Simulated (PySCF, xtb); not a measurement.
CH6GeO, SMILES [GeH2]([OH])[CH3]. Other conformers were not sampled.

Harmonic wavenumbers (cm⁻¹) from GFN2-xTB run with xtb at its own minimum, in rising order: 124, 183, 223, 422, 560, 583, 600, 676, 791, 802, 814, 833, 1328, 1458, 1464, 1894, 2028, 3002, 3012, 3045, 3653.

Q: What does B3LYP-D3(BJ)/def2-SVP run with PySCF give at its own minimum? (Estimate from the structure and the level; the computed values follow.)

A: 123, 164, 203, 449, 592, 654, 687, 727, 850, 859, 869, 914, 1256, 1434, 1437, 2090, 2151, 3036, 3132, 3142, 3845. Paired by order, the mean absolute difference is 69 cm⁻¹ and the zero-point energies are 39.3 and 40.9 kcal/mol.
